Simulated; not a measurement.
# 3-layer 2H-HfI2 (2H stacking) in a perpendicular field, part 2 of 3

What dipole does a perpendicular field induce in the 3-layer 2H-HfI2 (2H stacking), and does the gap follow? A positive field points along +c.

Plane-wave DFT, PBE-D3(BJ), built-in PAW.

So far. Step 2 (Relaxing the slab): The lattice constant a goes from 4.049 to 3.714 Å.

### Step 3. Single point, field 0, start network

A sawtooth potential applies the field, turning back in the middle of the vacuum. With the dipole correction the typed value is the field outside the slab. The induced dipole is small, so the SCF threshold is tight.

The cell differs from the one that the last finished run ended in (c 68.163 → 36.502 Å).

input.yaml

```yaml
crystal:
  lattice:
    - [3.7139888553, 0.0, 0.0]
    - [-1.8569944277, 3.2164086981, 0.0]
    - [0.0, 0.0, 36.5018582378]
  atoms:
    - { symbol: I, position: [0.3333333333, 0.6666666667, 0.2465627898] }
    - { symbol: Hf, position: [0.0, 0.0, 0.3000339919] }
    - { symbol: I, position: [0.3333333333, 0.6666666667, 0.3534184545] }
    - { symbol: I, position: [0.0, 0.0, 0.4466687021] }
    - { symbol: Hf, position: [0.3333333333, 0.6666666667, 0.5] }
    - { symbol: I, position: [0.0, 0.0, 0.5533312979] }
    - { symbol: I, position: [0.3333333333, 0.6666666667, 0.6465815455] }
    - { symbol: Hf, position: [0.0, 0.0, 0.6999660081] }
    - { symbol: I, position: [0.3333333333, 0.6666666667, 0.7534372102] }
kpoints:
  mp_grid: { grid: [12, 12, 1] }
  band_path:
    path: [[0, 0, 0], [0.5, 0, 0], [0.33333333, 0.33333333, 0], [0, 0, 0]]
    npoints: 16
hamiltonian:
  xc: pbe
  dispersion: d3bj
scf:
  occupations: { method: fermi_dirac, width: 0.02585 }
  convergence: { dr2_threshold: 1.0e-10 }
efield:
  axis: 3
  dipole_correction: true
  ramp_position: 0.97
  ramp_width: 0.06
  amplitude: 0
output:
  dos: { projected: true, e_range: [-6, 5] }
  bader: true
  write_potential: true
  write_density: true
  volumetric_format: npy
  elf: true
```

Run with:

```bash
> dft run input.yaml --threads 4 --pin off --max-ram 12288MiB --backend cpu --events-out ev --progress --plain --runs-dir out
```

Numbers of over 12 decimals in the logs are rounded to 6 here.

What it wrote:

```text
[...]
Crystal: 9 atoms, lattice volume = 436.040 Å³
Basis set: ecut = 420 eV, 8545 PW (Γ)
Bands: 108, of which v1, the nominal top of the filled ones, is band 90 counted from 1 (89 counted from 0)
Symmetry: 6 space group operations
k-points: 19 of 144 (time reversal used)
[...]
SCF iter   1: F=—  HF=-92250.795765 eV  |F-HF|=—  |Δ(HF+E_count)|=         —  Δρ=3.35e-3  dr2=7.46e-2  ethr=1.77e-3  p=-0.000 e·Å  D=-9.74e-14 V/Å  ΔV_dip=0.00 eV  dr2_dipole=9.29e-8  V_vac-E_F(+/−)=2.94/2.94 eV  ⟨swp⟩=7.7  Hψ=8156  notcnv=0  defer=32
efield: sawtooth ramp at fractional position 0.9700 (set: `efield.ramp_position`, or a place that a band, a saddle search or an elastic batch's reference lends), width 0.0600; the density the first Hamiltonian is built on has a dipole p = -0.000 e·Å; the dipole correction subtracts the counter field D = -9.74e-14 V/Å, which shifts the + side's vacuum level by +0.00 eV against the − side's; the planar-averaged density in the ramp window peaks in size at 1.1e-5 e/Å³
[...]
SCF iter   2: F=—  HF=-92250.786412 eV  |F-HF|=—  |Δ(HF+E_count)|=   9.35e-3  Δρ=1.70e-3  dr2=1.95e-2  ethr=4.15e-5  p=-0.000 e·Å  D=-4.61e-5 V/Å  ΔV_dip=0.00 eV  dr2_dipole=2.05e-7  V_vac-E_F(+/−)=3.04/3.04 eV  ⟨swp⟩=3.0  Hψ=3690  notcnv=0  defer=212
[...]
SCF iter  13: F=-92250.789690 eV  HF=-92250.789690 eV  |F-HF|=4.37e-10  |Δ(HF+E_count)|=  1.75e-10  Δρ=8.94e-8  dr2=7.85e-11  ethr=1.00e-12  p=0.000 e·Å  D=2.90e-9 V/Å  ΔV_dip=-0.00 eV  dr2_dipole=5.32e-15  V_vac-E_F(+/−)=2.89/2.89 eV  ⟨swp⟩=12.2  Hψ=9786  notcnv=0
SCF 1 converged in 13 iterations: F = -92250.789690 eV  dr2 = 7.85e-11
[...]
NSCF: frozen V_eff on 49 k-points
efield: sawtooth ramp at fractional position 0.9700 (kept from the solve that this one continues, or follows in the run), width 0.0600; the density the first Hamiltonian is built on has a dipole p = 0.000 e·Å; the dipole correction subtracts the counter field D = 2.90e-9 V/Å, which shifts the + side's vacuum level by -0.00 eV against the − side's; the planar-averaged density in the ramp window peaks in size at 2.8e-6 e/Å³
WARN: The output density's exchange-correlation potential varies sharply where the density is thin. Do not read a vacuum level from v_tot or v_xc, or from such a field of the output density. On a cell that repeats whose density bears no net charge and no dipole along the vacuum's axis use v_es (v_loc + v_h of the components); under efield.dipole_correction with no amplitude use v_es + v_field, which holds any externa [...]
SCF converged after 13 iterations
Free energy (F): -92250.789690 eV
[...]
Internal energy: -92250.789688 eV  (E = F + TS)
E sigma→0 (E₀):  -92250.789689 eV
Entropy (-TS):   -0.000003 eV (-0.000 meV/atom)
Fermi energy:    6.946889 eV
Dipole field:    D = -0.000000 V/Å  (p = -0.000000 e·Å, saw-weighted, corrected)
Work function:   Φ+ = 2.8942 eV   Φ− = 2.8942 eV
Levels:          The Fermi level and band energies are counted from a zero that moves with the ramp; work functions are not
[...]
--- Band table (eV; the first three rows and the last of 19) ---
  k-point 0: bands = [... 86 lower, 4.0856, 5.7460, 6.0104, 6.2605, 7.9702, 7.9702, 8.0224, 8.0224, ... 14 higher]
  k-point 1: bands = [... 86 lower, 3.9587, 5.7959, 6.0231, 6.2343, 7.8233, 7.8442, 7.8920, 7.9805, ... 14 higher]
  k-point 2: bands = [... 86 lower, 3.6673, 5.8721, 5.9747, 6.0519, 7.4625, 7.5896, 7.7934, 8.0735, ... 14 higher]
  k-point 18: bands = [... 86 lower, 2.5333, 6.5259, 6.6187, 6.7220, 7.8642, 8.2285, 8.3355, 8.3401, ... 14 higher]
--- Bader charges: 9 sites ---
  site symbol  charge [e]  shift [e]
     0      I     -0.6118     0.0003
     1     Hf      1.2239     0.0006
     2      I     -0.6121     0.0003
     3      I     -0.6117     0.0003
     4     Hf      1.2233     0.0006
     5      I     -0.6117     0.0003
     6      I     -0.6121     0.0003
     7     Hf      1.2239     0.0006
     8      I     -0.6118     0.0003
  estimated error of the sums over rays = 4.2e-4 e
```

Run time: 1.7 min. Hardware: 4 threads of Arm Neoverse V1, shared host; peak memory 2.2 GiB.

This step gave:

| Quantity | Value |
| --- | --- |
| dipole along the normal | -1.53e-7 e·Å |
| gap along the path | 0.4738 eV |
| smallest direct gap along the path | 1.142 eV |
| ionisation energy, upper face | 3.119 eV |
| electron affinity, upper face | 2.645 eV |
| gap, the smaller of path and mesh | 0.4738 eV |

Running mean over a fixed 2.8 Å (it still follows the layers) of the planar mean; the ramp of the sawtooth is left out. The electron's electrostatic potential energy less the Fermi level by z:

z (Å), electron's electrostatic potential energy less the Fermi level (eV) and a bar from the least value:
```
        4       2.89 ##############################
        5       2.89 ##############################
        6       2.82 ##############################
        7       1.69 ##########################
        8      -1.10 ##################
        9      -4.02 #########
       10      -6.86 #
       11      -7.17 
       12      -6.74 #
       13      -3.74 ##########
       14      -1.34 #################
       15      -1.18 ##################
       16      -3.18 ############
       17      -6.34 ###
       18      -7.20 
       19      -7.10 
       20      -4.77 #######
       21      -1.93 ################
       22      -1.17 ##################
       23      -2.44 ##############
       24      -5.48 #####
       25      -7.19 
       26      -7.19 
       27      -5.79 ####
       28      -2.60 ##############
       29       0.29 ######################
       30       2.58 #############################
       31       2.88 ##############################
       32       2.89 ##############################
       33       2.89 ##############################
```

The density of states has structure finer than the step of the table below, so its rows give means over 0.2 eV, whole bins alone (the curve runs from -6 to 2.24 eV). Peaks (eV: height): -5.42: 15.9, -4.46: 18.1, -4.40: 23.1, -1.07: 15.8, 1.25: 15.2, 1.47: 20.7, 1.94: 16.3.

Table of density of states by energy, zero at the Fermi level of the run, which the smearing sets inside the gap; means over each step:

energy (eV), density of states (states/eV a cell) and a bar:
```
     -5.8       10.0 ##################
     -5.6       10.4 ###################
     -5.4        9.4 #################
     -5.2        5.9 ###########
     -5.0        6.4 ############
     -4.8        8.7 ################
     -4.6       10.0 ##################
     -4.4       16.6 ##############################
     -4.2       12.5 #######################
     -4.0        9.1 #################
     -3.8        8.8 ################
     -3.6        8.4 ###############
     -3.4        6.8 ############
     -3.2        3.7 #######
     -3.0        1.3 ##
     -2.8        0.0 
     -2.6        0.0 
     -2.4        0.0 
     -2.2        0.0 
     -2.0        0.0 
     -1.8        0.0 
     -1.6        1.2 ##
     -1.4        4.6 ########
     -1.2        7.6 ##############
     -1.0       10.2 ##################
     -0.8        3.6 ######
     -0.6        1.8 ###
     -0.4        0.7 #
     -0.2        0.0 
      0.0        0.0 
      0.2        0.1 
      0.4        2.4 ####
      0.6        4.4 ########
      0.8        5.9 ###########
      1.0        8.0 ##############
      1.2       11.1 ####################
      1.4       16.0 #############################
      1.6       12.3 ######################
      1.8       11.3 ####################
      2.0        9.7 #################
```

Projected DOS per atom over height of the atomic layer and energy from the Fermi level. Layers: I Hf I I Hf I I Hf I from below.

Ten even steps from '0' (0.00 states/eV) to '9' (3.43 states/eV), each cell a mean:
```
071181170
181181181
191191191
040050040
020020020
000000000
000000000
010010010
060050060
040040040
000000000
000000000
000000000
000000000
101101101
313313313
313414313
526626625
413313314
202202202
413313314
313313313
```
Columns: height of the atomic layer (Å) from 9 to 27.5 (not evenly spaced); rows upwards: energy from the Fermi level (eV) from -5.96 to 2.23.

Electronic bands along the path, in eV, zero at the Fermi level of the run, which the smearing sets inside the gap:

```
  point  band 87  band 88  band 89  band 90  band 91  band 92  band 93  band 94
      Γ    -2.86    -1.20    -0.94    -0.69     1.02     1.02     1.08     1.08
halfway    -3.35    -1.23    -1.18    -1.15     0.49     0.68     0.94     1.32
      M    -3.54    -1.66    -1.55    -1.47     0.89     1.17     1.47     1.54
halfway    -4.40    -1.06    -0.94    -0.84     1.32     1.51     1.59     1.65
      K    -4.41    -0.42    -0.33    -0.22     0.92     1.28     1.39     1.39
halfway    -3.86    -1.05    -1.02    -0.99     0.25     0.50     0.81     1.37
      Γ    -2.86    -1.20    -0.94    -0.69     1.02     1.02     1.08     1.08
```

ELF in the ca plane at fractional y = 0.667, with atoms of I and Hf within 0.2 Å of it. It is the smooth field of the valence electrons, not physical close to the nuclei.

Ten even steps from '0' (0.00) to '9' (0.80), each cell a mean:
```
00000000000000001244432122113444310158888863
00000000000000000011211123111221000169888864
00000000000000012456652122124565420148888853
00000000000000257888886311257888862025777631
00000000000002589986678521477767895102345314
00000000000013699863357621576434897100122238
00000000000013699853356621576343798200012259
00000000000013699863367621476435897100123238
00000000000002479987778521378777894002455313
00000000000000246888885211247888851026788731
```
Columns run along c (16.0 Å, from fractional 0.05 to 0.49 of the cell), rows up along a (3.7 Å). Atoms in or near the plane, at fractional coordinates: I at (0.25, 0.33), I at (0.35, 0.33).

Electrostatic potential energy in the ca plane at fractional y = 0.667, with atoms of I and Hf within 0.2 Å of it. With pseudopotentials it is smooth inside the atoms' cores, unlike the true potential.

Values in units of 1e0 eV, 6 rows by 16 columns, each cell a mean:
```
 9.8  9.8  9.8  9.8  9.8  9.6  8.4  6.9  1.6 -1.2  6.1  7.8  9.1  5.7 -2.8  5.4
 9.8  9.8  9.8  9.8  9.8  9.5  7.3  5.2  2.4  0.4  5.1  6.1  8.9  6.4 -0.3  4.9
 9.8  9.8  9.8  9.8  9.8  8.9 -2.9 -9.0  3.2  4.8 -5.7 -7.7  7.0  8.4  6.1 -1.7
 9.8  9.8  9.8  9.8  9.8  8.0 -5.3  1.2 -0.3  5.4 -4.9 -1.8  3.7  9.2  7.7 -8.5
 9.8  9.8  9.8  9.8  9.8  8.3 -6.4 -3.8  0.6  5.4 -6.9 -5.4  4.6  9.1  7.5 -7.3
 9.8  9.8  9.8  9.8  9.8  9.1  1.1 -4.8  3.5  3.6 -1.6 -3.2  7.9  7.8  4.5  1.3
```
Columns run along c (16.0 Å, from fractional 0.05 to 0.49 of the cell; values clipped at the 3rd and 97th percentile), rows up along a (3.7 Å). Atoms in or near the plane, at fractional coordinates: I at (0.25, 0.33), I at (0.35, 0.33).

Valence density in the ca plane at fractional y = 0.667, with atoms of I and Hf within 0.2 Å of it. It is the smooth field of the valence electrons, not physical close to the nuclei.

Ten steps, logarithmic in the rise over the least value, from '0' (0 e/Å³) to '9' (17 e/Å³), each cell a mean:
```
00000000000000000011111122111111000001222211
00000000000000000001111122211110000001232211
00000000000000000011111122111111100001222211
00000000000000000123322111112332210001122112
00000000000000001245542111123565321000111124
00000000000000002369863211124798421000001137
00000000000000012479973211135898531000001148
00000000000000002368853211124787421000011137
00000000000000001234432111123454310000111124
00000000000000000122221111112222110001122211
```
Columns run along c (16.0 Å, from fractional 0.05 to 0.49 of the cell), rows up along a (3.7 Å). Atoms in or near the plane, at fractional coordinates: I at (0.25, 0.33), I at (0.35, 0.33).

The gap is 0.47 eV, with the valence edge 3.12 eV and the conduction edge 2.65 eV under the upper vacuum level. Spin-orbit coupling, left out in this run, matters for the bands of elements this heavy.

### Step 4. Atoms held, field 0.03 V/Å

Edit input.yaml of step 3 so:

```diff
@@ -31,6 +31,4 @@
   ramp_width: 0.06
-  amplitude: 0
+  amplitude: 0.03
 output:
-  dos: { projected: true, e_range: [-6, 5] }
-  bader: true
   write_potential: true
@@ -38,2 +36 @@
   volumetric_format: npy
-  elf: true
```

What it wrote:

```text
[...]
Crystal: 9 atoms, lattice volume = 436.040 Å³
Basis set: ecut = 420 eV, 8545 PW (Γ)
Bands: 108, of which v1, the nominal top of the filled ones, is band 90 counted from 1 (89 counted from 0)
Symmetry: 6 space group operations
k-points: 19 of 144 (time reversal used)
[...]
k-point 0: bands = [... 86 lower, 4.0996, 5.7437, 6.0110, 6.2621, 7.9617, 7.9617, 8.0222, 8.0222, ... 14 higher]
  k-point 1: bands = [... 86 lower, 3.9716, 5.7933, 6.0237, 6.2361, 7.8026, 7.8594, 7.8972, 7.9726, ... 14 higher]
  k-point 2: bands = [... 86 lower, 3.6829, 5.8666, 5.9749, 6.0569, 7.4577, 7.5923, 7.7952, 8.0660, ... 14 higher]
  k-point 18: bands = [... 86 lower, 2.5461, 6.5214, 6.6182, 6.7269, 7.8629, 8.2285, 8.3139, 8.3354, ... 14 higher]
[key lines of the parts left out:]
SCF converged after 15 iterations
Free energy (F): -92250.790250 eV
Fermi energy:    6.948159 eV
Dipole field:    D = 0.015468 V/Å  (p = 0.037274 e·Å, saw-weighted, corrected)
```

It took 95 s on 4 threads; peak memory 1.9 GiB; 6.3 min of CPU time.

The dipole is 0.0373 e·Å, and the gap 0.467 eV.

### Step 5. Single point, field -0.03 V/Å

Edit input.yaml of step 4 so:

```diff
@@ -31,3 +31,3 @@
   ramp_width: 0.06
-  amplitude: 0.03
+  amplitude: -0.03
 output:
```

What it wrote:

```text
[...]
Crystal: 9 atoms, lattice volume = 436.040 Å³
Basis set: ecut = 420 eV, 8545 PW (Γ)
Bands: 108, of which v1, the nominal top of the filled ones, is band 90 counted from 1 (89 counted from 0)
Symmetry: 6 space group operations
k-points: 19 of 144 (time reversal used)
[...]
k-point 0: bands = [... 86 lower, 4.0996, 5.7437, 6.0110, 6.2621, 7.9617, 7.9617, 8.0222, 8.0222, ... 14 higher]
  k-point 1: bands = [... 86 lower, 3.9716, 5.7933, 6.0237, 6.2361, 7.8026, 7.8594, 7.8972, 7.9726, ... 14 higher]
  k-point 2: bands = [... 86 lower, 3.6829, 5.8666, 5.9749, 6.0569, 7.4577, 7.5923, 7.7952, 8.0660, ... 14 higher]
  k-point 18: bands = [... 86 lower, 2.5461, 6.5214, 6.6182, 6.7269, 7.8629, 8.2285, 8.3139, 8.3354, ... 14 higher]
[key lines of the parts left out:]
SCF converged after 15 iterations
Free energy (F): -92250.790250 eV
Fermi energy:    6.948159 eV
Dipole field:    D = -0.015468 V/Å  (p = -0.037274 e·Å, saw-weighted, corrected)
```

Run time: 95 s. Hardware: 4 threads; peak memory 1.9 GiB.

The dipole is -0.0373 e·Å, and the gap 0.467 eV.

### Step 6. Atoms held, field 0.15 V/Å

Edit input.yaml of step 5 so:

```diff
@@ -31,3 +31,3 @@
   ramp_width: 0.06
-  amplitude: -0.03
+  amplitude: 0.15
 output:
```

What it wrote:

```text
[...]
Crystal: 9 atoms, lattice volume = 436.040 Å³
Basis set: ecut = 420 eV, 8545 PW (Γ)
Bands: 108, of which v1, the nominal top of the filled ones, is band 90 counted from 1 (89 counted from 0)
Symmetry: 6 space group operations
k-points: 19 of 144 (time reversal used)
[...]
k-point 0: bands = [... 86 lower, 4.2133, 5.6950, 6.0209, 6.2972, 7.8588, 7.8588, 8.0202, 8.0202, ... 14 higher]
  k-point 1: bands = [... 86 lower, 4.0836, 5.7393, 6.0330, 6.2771, 7.6772, 7.8721, 7.8742, 8.0007, ... 14 higher]
  k-point 2: bands = [... 86 lower, 3.7952, 5.7806, 5.9756, 6.1384, 7.3769, 7.6212, 7.8345, 7.9671, ... 14 higher]
  k-point 18: bands = [... 86 lower, 2.6577, 6.4430, 6.6133, 6.8058, 7.8334, 8.1907, 8.2281, 8.3338, ... 14 higher]
[key lines of the parts left out:]
SCF converged after 15 iterations
Free energy (F): -92250.803673 eV
Fermi energy:    6.963351 eV
Dipole field:    D = 0.077413 V/Å  (p = 0.186544 e·Å, saw-weighted, corrected)
```

Run time: 100 s. Hardware: 4 threads; peak memory 1.9 GiB.

The dipole is 0.187 e·Å, and the gap 0.337 eV.

### Step 7. Single point, field 0.25 V/Å

Edit input.yaml of step 6 so:

```diff
@@ -31,3 +31,3 @@
   ramp_width: 0.06
-  amplitude: 0.15
+  amplitude: 0.25
 output:
```

What it wrote:

```text
[...]
Crystal: 9 atoms, lattice volume = 436.040 Å³
Basis set: ecut = 420 eV, 8545 PW (Γ)
Bands: 108, of which v1, the nominal top of the filled ones, is band 90 counted from 1 (89 counted from 0)
Symmetry: 6 space group operations
k-points: 19 of 144 (time reversal used)
[...]
k-point 0: bands = [... 86 lower, 4.3031, 5.6305, 6.0283, 6.3472, 7.7683, 7.7683, 8.0128, 8.0128, ... 14 higher]
  k-point 1: bands = [... 86 lower, 4.1738, 5.6705, 6.0386, 6.3331, 7.5771, 7.7822, 7.8713, 7.9818, ... 14 higher]
  k-point 2: bands = [... 86 lower, 3.8955, 5.6944, 5.9742, 6.2187, 7.2901, 7.6307, 7.8777, 7.8831, ... 14 higher]
  k-point 18: bands = [... 86 lower, 2.7464, 6.3602, 6.6101, 6.8834, 7.7896, 8.0976, 8.2266, 8.3313, ... 14 higher]
[key lines of the parts left out:]
SCF converged after 16 iterations
Free energy (F): -92250.828599 eV
Fermi energy:    6.969537 eV
Dipole field:    D = 0.129741 V/Å  (p = 0.312639 e·Å, saw-weighted, corrected)
```

Wall time 99 s (4 threads); peak memory 1.9 GiB; 6.5 min of CPU time.

The dipole is 0.313 e·Å, and the gap 0.193 eV.

### Step 8. Single point, field -0.25 V/Å

Edit input.yaml of step 7 so:

```diff
@@ -31,4 +31,6 @@
   ramp_width: 0.06
-  amplitude: 0.25
+  amplitude: -0.25
 output:
+  dos: { projected: true, e_range: [-6, 5] }
+  bader: true
   write_potential: true
@@ -36 +38,2 @@
   volumetric_format: npy
+  elf: true
```

What it wrote:

```text
[...]
Crystal: 9 atoms, lattice volume = 436.040 Å³
Basis set: ecut = 420 eV, 8545 PW (Γ)
Bands: 108, of which v1, the nominal top of the filled ones, is band 90 counted from 1 (89 counted from 0)
Symmetry: 6 space group operations
k-points: 19 of 144 (time reversal used)
[...]
--- Bader charges: 9 sites ---
  site symbol  charge [e]  shift [e]
     0      I     -0.5994     0.0003
     1     Hf      1.2252     0.0006
     2      I     -0.6185     0.0003
     3      I     -0.6054     0.0003
     4     Hf      1.2233     0.0006
     5      I     -0.6180     0.0003
     6      I     -0.6058     0.0003
     7     Hf      1.2231     0.0006
     8      I     -0.6245     0.0003
  estimated error of the sums over rays = 5.2e-4 e
[key lines of the parts left out:]
SCF converged after 16 iterations
Free energy (F): -92250.828599 eV
Fermi energy:    6.969537 eV
Dipole field:    D = -0.129741 V/Å  (p = -0.312639 e·Å, saw-weighted, corrected)
```

Run time: 1.9 min. Hardware: 4 threads; peak memory 2.2 GiB; 7.4 min of CPU time.

The dipole is -0.313 e·Å, and the gap 0.193 eV.

(Continued in part 3 of 3.)

[Logs are printed without paths, hosts, clocks, repeated set-up lines and the standing remarks that a program may print on its own settings, such as how far it seeks lower states.]

[Hosts, paths, dates, database ids (printed as entryN), source tags and the programs' standing remarks are cut or masked in the printed files.]

[Maps of the electrostatic potential energy from the program leave out the sawtooth potential of an applied field or a dipole correction, so their vacuum need not be flat; planar profiles and work functions include it.]

[The density of states shown here was stored with 400 of the rows of the run's finer table, so its peaks can read low, often by over a quarter, or be missed, and its means over a window can be off by a tenth or more.]
